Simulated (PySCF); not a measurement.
Gas-phase reaction: GaH2Cl + H → GaH3 + Cl

Energies from PySCF, thermal terms from the rigid-rotor harmonic-oscillator model, ideal gas at 1 bar. † marks an energy on the PBE0/def2-TZVP geometry and frequencies; other levels use their own. CCSD(T) freezes the core. 6-31G* has spherical d functions here. Open shells (unrestricted): H (multiplicity 2), Cl (multiplicity 2, electronic degeneracy 6); the rest are closed-shell singlets. Spin-orbit splitting is ignored; it lowers the true energy and changes the entropy of Cl. B3LYP is the form with VWN-RPA correlation. Ga: all electrons, no relativistic terms. GaH2Cl, GaH3: computed as isolated molecules; such fragments, hydroxides, amides, oligomers or adducts are transient or little studied in the gas. CCSD(T) isn't extrapolated to the basis-set limit; its ΔH°(298 K) is 98.4 kJ in def2-SVP and 105.3 kJ in def2-TZVPP. The harmonic model lacks anharmonicity and excited electronic states, which grow with temperature; levels with a mode under 35 cm⁻¹ are left out.

| level | ΔE electronic, kJ | ΔH°(298 K), kJ | ΔS°(298 K), J/K | ΔG°(1000 K), kJ |
|---|---|---|---|---|
| B3LYP/6-31G* | 82 | 92 | 7 | 89 |
| B3LYP/def2-TZVP† | 88 | 98 | 7 | 95 |
| CCSD(T)/def2-SVP† | 88 | 98 | 7 | 95 |
| HF/def2-TZVP† | 82 | 92 | 7 | 88 |
| PBE/def2-TZVP† | 118 | 128 | 7 | 125 |
| ωB97M-V/def2-TZVP† | 107 | 117 | 7 | 114 |
ΔH° is lowest at HF/def2-TZVP† and highest at PBE/def2-TZVP†. No reference value is set beside these.
